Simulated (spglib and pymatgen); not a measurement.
TmAu: a form to analyse

```
CELL_PARAMETERS angstrom
      3.52369     0.00000     0.00000
      0.00000     3.52369     0.00000
      0.00000     0.00000     3.52369
ATOMIC_POSITIONS crystal
  Tm 0.50000 0.50000 0.50000
  Au 0.00000 0.00000 0.00000
```

Compute the reciprocal basis b1, b2, b3 (a_i·b_j = 2π δ_ij).

rows in 1/Å:
```
1.7831  0.0000  0.0000
0.0000  1.7831  0.0000
0.0000  0.0000  1.7831
```

Zone volume 5.670 Å⁻³.

How many irreducible k-points remain of a Γ-centred 9×9×9 mesh, with time reversal?

35 of 729.

The structure is the DFT-relaxed one (GGA, GGA+U or r2SCAN) of Materials Project entry mp-447. By spglib and pymatgen, symprec 0.01 Å.
